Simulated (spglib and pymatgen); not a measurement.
Space group Amm2 (No. 38); a = 3.7833 Å, b = 4.5568 Å, c = 6.0203 Å, α = 90.00°, β = 90.00°, γ = 90.00°

```tsv
atom	site	symmetry	x	y	z
Sm	2a	mm2	0.0000	0.0000	0.9917
Fe	2b	mm2	0.5000	0.5000	0.8919
C	4e	m..	0.5000	0.3460	0.2007
```

Task: Describe the stacking of atomic layers parallel to (110) and the surface mesh of an ideal cut.

Result: Surface mesh 5.923 Å × 6.020 Å, angle 90.0°, area 35.66 Å². The stacking repeats (up to a lateral shift) every 1.455 Å. Layers (atoms within 0.1 Å grouped), per mesh:

```csv
layer,height (Å),atoms,gap to next (Å)
1,0.00,C,0.45
2,0.45,Fe Sm,0.45
3,0.90,C,0.56
```

Structure: Materials Project mp-999178, relaxed with DFT. (spglib and pymatgen; tolerance 0.01 Å.)
